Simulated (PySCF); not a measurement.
Gas-phase reaction: 2 GeH₃Cl + Ge₃H₈ = GeH₂Cl₂ + 2 Ge₂H₆

Method: PySCF energies plus ideal-gas RRHO corrections (1 bar). † marks an energy on the PBE0/def2-TZVP geometry and frequencies; other levels use their own. 6-31G* has spherical d functions here. All species are closed-shell singlets. B3LYP is the form with VWN-RPA correlation. Ge: all electrons, no relativistic terms. The harmonic model lacks anharmonicity and excited electronic states, which grow with temperature; levels with a mode under 35 cm⁻¹ are left out. Internal rotation in Ge₃H₈, Ge₂H₆ is treated as a harmonic vibration of one conformer, which makes the entropy rough.

```json
[
 {"level": "B3LYP/def2-TZVP†", "ΔE electronic, kJ": "0", "ΔH°(298 K), kJ": "-1", "ΔS°(298 K), J/K": "-14", "ΔG°(800 K), kJ": "10"},
 {"level": "BLYP/def2-TZVP†", "ΔE electronic, kJ": "-1", "ΔH°(298 K), kJ": "-2", "ΔS°(298 K), J/K": "-14", "ΔG°(800 K), kJ": "9"},
 {"level": "HF/6-31G*", "ΔE electronic, kJ": "7", "ΔH°(298 K), kJ": "6", "ΔS°(298 K), J/K": "-15", "ΔG°(800 K), kJ": "17"},
 {"level": "HF/def2-TZVP†", "ΔE electronic, kJ": "5", "ΔH°(298 K), kJ": "4", "ΔS°(298 K), J/K": "-14", "ΔG°(800 K), kJ": "15"},
 {"level": "M06-2X/def2-TZVP†", "ΔE electronic, kJ": "5", "ΔH°(298 K), kJ": "4", "ΔS°(298 K), J/K": "-14", "ΔG°(800 K), kJ": "14"},
 {"level": "PBE/def2-TZVP†", "ΔE electronic, kJ": "-2", "ΔH°(298 K), kJ": "-3", "ΔS°(298 K), J/K": "-14", "ΔG°(800 K), kJ": "8"},
 {"level": "PBE0/def2-QZVP†", "ΔE electronic, kJ": "0", "ΔH°(298 K), kJ": "-1", "ΔS°(298 K), J/K": "-14", "ΔG°(800 K), kJ": "10"},
 {"level": "r2SCAN/def2-TZVP†", "ΔE electronic, kJ": "-1", "ΔH°(298 K), kJ": "-2", "ΔS°(298 K), J/K": "-14", "ΔG°(800 K), kJ": "9"},
 {"level": "LDA/def2-TZVP†", "ΔE electronic, kJ": "-5", "ΔH°(298 K), kJ": "-6", "ΔS°(298 K), J/K": "-14", "ΔG°(800 K), kJ": "5"},
 {"level": "ωB97M-V/def2-TZVP†", "ΔE electronic, kJ": "1", "ΔH°(298 K), kJ": "0", "ΔS°(298 K), J/K": "-14", "ΔG°(800 K), kJ": "11"},
 {"level": "ωB97X-V/def2-TZVP†", "ΔE electronic, kJ": "2", "ΔH°(298 K), kJ": "0", "ΔS°(298 K), J/K": "-14", "ΔG°(800 K), kJ": "11"}
]
```
ΔH° is lowest at LDA/def2-TZVP† and highest at HF/6-31G*. No reference value is set beside these.
